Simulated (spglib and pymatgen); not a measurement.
## ZrOs: a form to analyse

```yaml
crystal:
  lattice:
    - [3.27649, 0.00000, 0.00000]
    - [0.00000, 3.27649, 0.00000]
    - [0.00000, 0.00000, 3.27649]
  atoms:
    - { symbol: Zr, position: [0.50000, 0.50000, 0.50000] }
    - { symbol: Os, position: [0.00000, 0.00000, 0.00000] }
```

Compute the reciprocal basis b1, b2, b3 (a_i·b_j = 2π δ_ij).

rows in 1/Å:
```
1.9177  0.0000  0.0000
0.0000  1.9177  0.0000
0.0000  0.0000  1.9177
```

Zone volume 7.052 Å⁻³.

Reduce the Γ-centred 10×10×10 Monkhorst–Pack mesh by symmetry and time reversal: how many points are left?

56 of 1000.

Give a standard band path and its points in this reciprocal basis.

Several could match; the one computed here: the path of Hinuma et al. (seekpath, lattice type cP2): Γ–X, X–M, M–Γ, Γ–R, R–X, R–M.

```tsv
point	k1	k2	k3
Γ	0.0000	0.0000	0.0000
X	0.0000	0.5000	0.0000
M	0.5000	0.5000	0.0000
R	0.5000	0.5000	0.5000
```

The structure is the DFT-relaxed one (GGA, GGA+U or r2SCAN) of Materials Project entry mp-11541. (spglib and pymatgen; tolerance 0.01 Å.)
